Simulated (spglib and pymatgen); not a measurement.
Space group Pnma (No. 62); a = 14.231 Å, b = 5.668 Å, c = 15.624 Å, α = 90.00°, β = 90.00°, γ = 90.00°

```tsv
atom	site	symmetry	x	y	z
Rb	4c	.m.	0.0542	0.2500	0.3518
Rb	4c	.m.	0.2797	0.2500	0.2149
Rb	4c	.m.	0.1472	0.7500	0.4581
Rb	4c	.m.	0.1153	0.2500	0.8190
Rb	4c	.m.	0.0678	0.2500	0.0557
Si	4c	.m.	0.2387	0.7500	0.0760
As	4c	.m.	0.3130	0.2500	0.4369
As	4c	.m.	0.1018	0.2500	0.5966
As	4c	.m.	0.1347	0.7500	0.1893
```

Primitive lattice vectors (Å):
```
14.2309   0.0000   0.0000
 0.0000   5.6684   0.0000
 0.0000   0.0000  15.6241
```

Problem. Give the reciprocal lattice vectors (with 2π) and the volume of the Brillouin zone.

Solution. rows in 1/Å:
```
0.4415  0.0000  0.0000
0.0000  1.1085  0.0000
0.0000  0.0000  0.4021
```

Zone volume 0.1968 Å⁻³.

Problem. How many irreducible k-points remain of a Γ-centred 2×4×2 mesh, with time reversal?

Solution. 12 of 16.

Coordinates from mp-17490 of the Materials Project (computed, not measured). Analysis: spglib and pymatgen, 0.01 Å.
